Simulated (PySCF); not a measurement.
Gas-phase reaction: 6 InH₂Cl ⇌ 4 InH₃ + 2 InCl₂ + Cl₂

Method: PySCF energies plus ideal-gas RRHO corrections (1 bar). † marks an energy on the PBE0/def2-TZVP geometry and frequencies. MP2 and CCSD(T) freeze the core. Open shells (unrestricted): InCl₂ (multiplicity 2); the rest are closed-shell singlets. In: scalar-relativistic def2 core potential, no spin-orbit coupling. InH₂Cl, InH₃, InCl₂: computed as isolated molecules; such fragments, hydroxides, amides, oligomers or adducts are transient or little studied in the gas. MP2 isn't extrapolated to the basis-set limit. CCSD(T) isn't extrapolated to the basis-set limit.

CCSD(T)/def2-SVP† gives ΔH°(298 K) = 578 kJ.

Task: What do ωB97M-V/def2-TZVP†, ωB97X-V/def2-TZVP†, MP2/def2-SVP† give?

Result: ωB97M-V/def2-TZVP†: 581 kJ; ωB97X-V/def2-TZVP†: 595 kJ; MP2/def2-SVP†: 601 kJ. For scale, ΔH°(298 K) is 578 kJ at this level, 581 kJ at ωB97M-V/def2-TZVP†, and runs from 459 to 610 kJ over the 18 levels computed.
